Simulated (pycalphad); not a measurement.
# Effect of Al content in Cu-Al

Computed with pycalphad from the COST 507 light-alloy database (1999), at 1 atm. The database dates from 1999; later assessments differ in places, in temperatures and in the compounds included. Phase fractions are per mole of atoms.

```
alloy              liquidus (K)  first solid  solidus (K)            phases at 700 K
-----------------  ------------  -----------  -----------  -------------------------
Cu-28.28Al (wt.%)           [?]          [?]          [?]                        [?]
Cu-52.47Al (wt.%)           863   ALCU_THETA          821  ALCU_THETA 0.85, fcc 0.15
Cu-91.7Al (wt.%)            911          fcc          821  fcc 0.91, ALCU_THETA 0.09
```

### Question
Fill in the missing entries.

### Answer

- Cu-28.28Al (wt.%), liquidus (K): 1123
- Cu-28.28Al (wt.%), first solid: ALCU_EPSILON
- Cu-28.28Al (wt.%), solidus (K): 898
- Cu-28.28Al (wt.%), phases at 700 K: ALCU_ETA 0.68, ALCU_ZETA 0.32

Database names, with the compositions (at.%) that they take in these runs: ALCU_EPSILON: Cu 54-57 Al 43-46; ALCU_ETA: Cu 50 Al 49; ALCU_ZETA: Cu 55 Al 45; ALCU_THETA: Al 67 Cu 32.
